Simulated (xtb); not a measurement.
C3H9O, charge +1, singlet, geometry from GFN2-xTB; GFN2-xTB run with xtb.

Input for xtb:
```
$ xtb mol.xyz --gfn 2 --chrg 1 --etemp 1000 --json

# file mol.xyz
13

O      0.08715392     1.33685572    -0.19631696
C     -0.00283550    -0.06602501     0.39656215
H      0.92922117     1.77037076     0.05471356
H      0.00850047     0.04352489     1.48508442
C     -1.31246006    -0.63431421    -0.08968521
C      1.21739225    -0.80065399    -0.09929074
H     -1.33230123    -0.68098198    -1.17526157
H      1.22274367    -0.84897819    -1.18496275
H     -2.16080137    -0.05243261     0.26311362
H      2.13726122    -0.33503360     0.24679442
H     -1.42698001    -1.64464911     0.29232962
H      1.20152459    -1.81747536     0.28234952
H     -0.68898007     1.87676876     0.06085766
```

What the program printed (banner, timings and long lists left out):

```
   ID    Z sym.   atoms
    1    8 O      1
    2    6 C      2, 5, 6
    3    1 H      3, 4, 7-13

           -------------------------------------------------
          |                Calculation Setup                |
           -------------------------------------------------

           -------------------------------------------------
          |                 G F N 2 - x T B                 |
           -------------------------------------------------

          ...................................................
          :                      SETUP                      :
          :.................................................:
          :  # basis functions                  25          :
          :  # atomic orbitals                  25          :
          :  # shells                           17          :
          :  # electrons                        26          :
          :  max. iterations                   250          :
          :  Hamiltonian                  GFN2-xTB          :
          :  restarted?                      false          :
          :  GBSA solvation                  false          :
          :  PC potential                    false          :
          :  electronic temp.         1000.0000000     K    :
          :  accuracy                    1.0000000          :
          :  -> integral cutoff          0.2500000E+02      :
          :  -> integral neglect         0.1000000E-07      :
          :  -> SCF convergence          0.1000000E-05 Eh   :
          :  -> wf. convergence          0.1000000E-03 e    :
          :  Broyden damping             0.4000000          :
          :  net charge                          1          :
          :  unpaired electrons                  0          :
          ...................................................

 iter      E             dE          RMSdq      gap      omega  full diag
   1    -14.7611910 -0.147612E+02  0.312E+00    9.80       0.0  T
   2    -14.7871766 -0.259856E-01  0.210E+00    8.77       1.0  T
   3    -14.7895681 -0.239143E-02  0.972E-01    8.43       1.0  T
   4    -14.7903104 -0.742323E-03  0.210E-01    8.07       1.0  T
   5    -14.7904298 -0.119440E-03  0.798E-02    8.19       1.0  T
   6    -14.7904325 -0.272461E-05  0.161E-02    8.21       1.7  T
   7    -14.7904333 -0.777054E-06  0.425E-03    8.21       6.5  T
   8    -14.7904333 -0.199171E-07  0.898E-04    8.21      30.9  T
[...]
         :: total energy             -14.608172468417 Eh    ::
[...]
    11   1 H        0.925     0.111     1.688     2.032
    12   1 H        0.925     0.111     1.688     2.032
    13   1 H        0.803     0.390     0.503     1.114

 Mol. C6AA /au·bohr⁶  :        848.740931
 Mol. C8AA /au·bohr⁸  :      17500.194282
 Mol. α(0) /au        :         42.850094

Wiberg/Mayer (AO) data.
largest (>0.10) Wiberg bond orders for each atom

 ---------------------------------------------------------------------------
     #   Z sym  total        # sym  WBO       # sym  WBO       # sym  WBO
 ---------------------------------------------------------------------------
     1   8 O    2.486 --    13 H    0.830     3 H    0.830     2 C    0.772
     2   6 C    3.815 --     6 C    1.025     5 C    1.025     4 H    0.963
                             1 O    0.772
     3   1 H    0.848 --     1 O    0.830
     4   1 H    0.992 --     2 C    0.963
     5   6 C    3.971 --     2 C    1.025     9 H    0.976     7 H    0.975
                            11 H    0.959
     6   6 C    3.971 --     2 C    1.025    10 H    0.976     8 H    0.975
                            12 H    0.959
     7   1 H    0.991 --     5 C    0.975
     8   1 H    0.991 --     6 C    0.975
     9   1 H    0.994 --     5 C    0.976
    10   1 H    0.994 --     6 C    0.976
    11   1 H    0.988 --     5 C    0.959
    12   1 H    0.988 --     6 C    0.959
    13   1 H    0.848 --     1 O    0.830
 ---------------------------------------------------------------------------

Topologies differ in total number of bonds
Writing topology from bond orders to xtbtopo.mol

molecular dipole:
                 x           y           z       tot (Debye)
 q only:        0.094       1.417       0.315
   full:        0.117       1.745       0.504       4.625
molecular quadrupole (traceless):
                xx          xy          yy          xz          yz          zz
 q only:       -0.648       0.475       6.485       0.046       0.998      -5.838
  q+dip:       -1.283       0.544       6.854       0.107       1.866      -5.570
   full:       -1.129       0.562       7.288       0.091       1.676      -6.159

           -------------------------------------------------
          | TOTAL ENERGY              -14.608172468417 Eh   |
          | GRADIENT NORM               0.000042919728 Eh/α |
          | HOMO-LUMO GAP               8.208216334022 eV   |
           -------------------------------------------------

normal termination of xtb
```
